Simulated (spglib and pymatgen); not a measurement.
Space group P4/mbm (No. 127); a = 7.558 Å, b = 7.558 Å, c = 3.657 Å, α = 90.00°, β = 90.00°, γ = 90.00°

```
atom  site  symmetry       x       y       z
----  ----  --------  ------  ------  ------
Ho      4h      m.2m  0.1700  0.3300  0.5000
Mg      2a     4/m..  0.0000  0.0000  0.0000
Cu      4g      m.2m  0.3773  0.1227  0.0000
```

List the strongest reflections for neutron radiation (λ = 1.5401 Å).

Simulated powder pattern, neutron, λ = 1.5401 Å (kinematic, ideal powder, no thermal factors, coherent scattering alone; the 30 strongest lines at most, above 1 %, up to 2θ = 90°):

```json
[
 {"2θ (°)": "16.57", "I/Imax (%)": "8.6", "hkl": "(110)"},
 {"2θ (°)": "33.50", "I/Imax (%)": "5.6", "hkl": "(220)"},
 {"2θ (°)": "34.08", "I/Imax (%)": "23", "hkl": "(201)"},
 {"2θ (°)": "36.14", "I/Imax (%)": "100", "hkl": "(211)"},
 {"2θ (°)": "37.59", "I/Imax (%)": "39", "hkl": "(310)"},
 {"2θ (°)": "43.10", "I/Imax (%)": "11", "hkl": "(320)"},
 {"2θ (°)": "48.10", "I/Imax (%)": "8.4", "hkl": "(400)"},
 {"2θ (°)": "49.68", "I/Imax (%)": "9.9", "hkl": "(410)"},
 {"2θ (°)": "49.81", "I/Imax (%)": "19", "hkl": "(002)"},
 {"2θ (°)": "50.10", "I/Imax (%)": "12", "hkl": "(321)"},
 {"2θ (°)": "51.22", "I/Imax (%)": "8.3", "hkl": "(330)"},
 {"2θ (°)": "56.05", "I/Imax (%)": "13", "hkl": "(411)"},
 {"2θ (°)": "57.48", "I/Imax (%)": "9.0", "hkl": "(331)"},
 {"2θ (°)": "64.04", "I/Imax (%)": "32", "hkl": "(312)"},
 {"2θ (°)": "67.95", "I/Imax (%)": "10", "hkl": "(322)"},
 {"2θ (°)": "68.19", "I/Imax (%)": "23", "hkl": "(511)"},
 {"2θ (°)": "70.39", "I/Imax (%)": "9.2", "hkl": "(440)"},
 {"2θ (°)": "71.75", "I/Imax (%)": "9.1", "hkl": "(402)"},
 {"2θ (°)": "71.98", "I/Imax (%)": "28", "hkl": "(521)"},
 {"2θ (°)": "73.00", "I/Imax (%)": "11", "hkl": "(412)"},
 {"2θ (°)": "74.24", "I/Imax (%)": "9.6", "hkl": "(332)"},
 {"2θ (°)": "75.37", "I/Imax (%)": "6.0", "hkl": "(600)"},
 {"2θ (°)": "75.70", "I/Imax (%)": "9.6", "hkl": "(441)"},
 {"2θ (°)": "76.59", "I/Imax (%)": "4.6", "hkl": "(610)"},
 {"2θ (°)": "78.14", "I/Imax (%)": "8.2", "hkl": "(531)"},
 {"2θ (°)": "83.16", "I/Imax (%)": "5.6", "hkl": "(203)"},
 {"2θ (°)": "83.94", "I/Imax (%)": "4.6", "hkl": "(512)"},
 {"2θ (°)": "84.36", "I/Imax (%)": "27", "hkl": "(213)"},
 {"2θ (°)": "85.36", "I/Imax (%)": "10", "hkl": "(621)"},
 {"2θ (°)": "86.55", "I/Imax (%)": "6.5", "hkl": "(541)"}
]
```

The structure is the DFT-relaxed one (GGA, GGA+U or r2SCAN) of Materials Project entry mp-1205563. Worked out with spglib and pymatgen to 0.01 Å.
